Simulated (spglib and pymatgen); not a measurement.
This cell was written in a non-standard basis with a shifted origin.

```xyz
2
Lattice="-4.0435 0.0000 4.0435 4.0435 0.0000 0.0000 0.0000 4.0435 -4.0435" Properties=species:S:1:pos:R:3 pbc="T T T"
Br    -2.2023     2.6344    -0.2480
K     -0.1806     0.6126     1.7737
```

Task: What is the symmetry of this crystal? Give space group, standard cell and sites.

Result: Cubic, point group m-3m, Pearson symbol cP2, CsCl type structure; the primitive cell holds 2 atoms. Sites, in one of the equivalent choices of origin:

Space group Pm-3m (No. 221); a = b = c = 4.043 Å, α = β = γ = 90.00°

```json
[
 {"atom": "K", "site": "1a", "symmetry": "m-3m", "x": "0.0000", "y": "0.0000", "z": "0.0000"},
 {"atom": "Br", "site": "1b", "symmetry": "m-3m", "x": "0.5000", "y": "0.5000", "z": "0.5000"}
]
```

Structure: Materials Project mp-570891, relaxed with DFT. (spglib and pymatgen; tolerance 0.01 Å.)
